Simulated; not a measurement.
System: interstitial H in K2TiF6 (P-3m1) (charge state +1). These are PBE, PAW (plane waves to 420 eV) values and carry that method's errors.

Settings: 72 host sites, the relaxed PBE lattice, the Γ point alone, smearing 0.01 eV, spin-restricted, no image-charge correction. Static, classical nuclei. The charge state is imposed; whether it is stable for some Fermi level was not computed. Sites that were not tried may lie lower. The start lies 0.23 eV above the lowest site run (PBE).

One image of a converged migration path:

```xyz
73
Lattice="11.6712 0.0000 0.0000 -5.8356 10.1075 0.0000 0.0000 0.0000 9.5520" Properties=species:S:1:pos:R:3 pbc="T T T"
K      0.0067     3.3573     3.3059
K     -0.1226     3.2842     8.0006
K     -2.9382     8.4376     3.3510
K     -2.9395     8.4231     8.0659
K      5.8713     3.3762     3.7412
K      5.9737     3.3430     7.8391
K      2.9480     8.4387     3.3077
K      2.9585     8.5829     7.9910
K      2.8471     1.5812     1.5074
K      2.9003     1.6465     6.2061
K     -0.1196     6.8009     1.4915
K     -0.0246     6.7532     6.1663
K      8.7593     1.7197     1.4534
K      8.7974     1.6768     6.0954
K      5.9203     6.7979     1.4872
K      5.8738     6.7880     6.2044
Ti    -0.0046     0.0074    -0.0304
Ti     0.0072     0.0042     4.7372
Ti    -2.9187     5.0505    -0.0618
Ti    -2.8774     5.0766     4.7250
Ti     5.8345     0.0522    -0.0703
Ti     5.8432    -0.0264     4.7312
Ti     2.8821     5.0769    -0.0817
Ti     2.9144     5.0653     4.8517
F      1.3666     0.7862     3.6855
F      1.3499     0.7998     8.4642
F     -1.5447     5.8627     3.6527
F     -1.5141     5.8439     8.4937
F      7.1931     0.7935     3.6941
F      7.1903     0.8230     8.4337
F      4.2612     5.8552     3.7923
F      4.4147     5.7067     8.6441
F      1.7528     4.2186     1.1124
F      1.6023     4.2691     5.9567
F     -1.3310     9.4398     1.0488
F     -1.3369     9.2920     5.7936
F      7.3617     4.2502     0.9329
F      7.4393     4.2730     5.7928
F      4.4721     9.3252     1.0176
F      4.4805     9.3289     5.7909
F      4.4849     0.7762     3.6952
F      4.4801     0.7541     8.3995
F      1.5483     5.8421     3.8131
F      1.5877     5.8270     8.4769
F     10.3196     0.7862     3.6844
F     10.3106     0.7904     8.4543
F      7.4093     5.8429     3.6952
F      7.4446     5.8619     8.4012
F     -1.5889     4.2517     1.0245
F     -1.5130     4.2956     5.7695
F     -4.4773     9.3305     1.0219
F     -4.4729     9.3308     5.7999
F      4.6850     4.0210     1.2874
F      4.3068     4.2780     5.8897
F      1.3449     9.4866     1.0578
F      1.3685     9.3038     5.7871
F      2.9148     3.4979     3.8021
F      3.1222     3.4391     8.6408
F      0.0142     8.5328     3.6592
F      0.0462     8.5632     8.5224
F      8.7734     3.4985     3.6851
F      8.7814     3.5008     8.4064
F      5.8491     8.5439     3.6857
F      5.8267     8.5500     8.4582
F     -0.0018     1.5755     1.0242
F      0.0020     1.5749     5.7897
F     -2.9423     6.6039     1.0250
F     -2.8809     6.6341     5.7872
F      5.7636     1.8181     0.8908
F      5.8447     1.5470     5.8020
F      3.0548     6.4815     1.1175
F      2.9348     6.6078     5.9488
H      5.2700     3.2707     1.0277
```
Cell charge +1.

**Question.** Which atoms (counted from 1) feel the largest forces?

**Answer.** 
```json
[
 {"atom": "73", "element": "H", "Fx": "-0.14", "Fy": "-0.33", "Fz (eV/Å)": "0.00"},
 {"atom": "69", "element": "F", "Fx": "-0.04", "Fy": "0.11", "Fz (eV/Å)": "-0.01"},
 {"atom": "37", "element": "F", "Fx": "0.08", "Fy": "0.02", "Fz (eV/Å)": "0.03"},
 {"atom": "49", "element": "F", "Fx": "0.04", "Fy": "0.02", "Fz (eV/Å)": "-0.01"},
 {"atom": "55", "element": "F", "Fx": "-0.02", "Fy": "0.04", "Fz (eV/Å)": "0.01"},
 {"atom": "67", "element": "F", "Fx": "0.03", "Fy": "0.02", "Fz (eV/Å)": "-0.01"},
 {"atom": "9", "element": "K", "Fx": "-0.04", "Fy": "0.00", "Fz (eV/Å)": "0.01"},
 {"atom": "15", "element": "K", "Fx": "0.01", "Fy": "-0.03", "Fz (eV/Å)": "-0.01"}
]
```
